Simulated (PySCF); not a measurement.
The group X on CF3-X is varied. Isolated molecules, 0 K electronic values unless said otherwise. Strings in code marks are SMILES.

All values below come from PySCF with PBE-D3(BJ)/def2-TZVP // B3LYP-D3(BJ)/def2-TZVP. Delta-SCF ions had no search for a lower state. Excitations are Tamm–Dancoff values on a coarser integration grid. The basis has no diffuse functions, so Rydberg states are missing or too high.

```tsv
species	HOMO (eV)	S1–T1 gap (TDA) (eV)	HOMO–LUMO gap (eV)	dipole moment (D)	vertical ionisation energy (Delta-SCF) (eV)
X = chloro (`FC(F)(F)Cl`)	-8.46	1.00	7.23	0.27	(withheld)
X = bromo	-7.76	0.84	(withheld)	0.25	(withheld)
X = iodo (`IC(F)(F)F`)	-7.02	0.74	4.20	0.59	(withheld)
X = germyl	(withheld)	0.72	7.45	2.01	11.25
```

Task: Some entries are withheld; supply them.

Result: 
- X = chloro (`FC(F)(F)Cl`), vertical ionisation energy (Delta-SCF) (eV): 12.51
- X = bromo, HOMO–LUMO gap (eV): 5.69
- X = bromo, vertical ionisation energy (Delta-SCF) (eV): 11.62
- X = iodo (`IC(F)(F)F`), vertical ionisation energy (Delta-SCF) (eV): 10.51
- X = germyl, HOMO (eV): -7.88
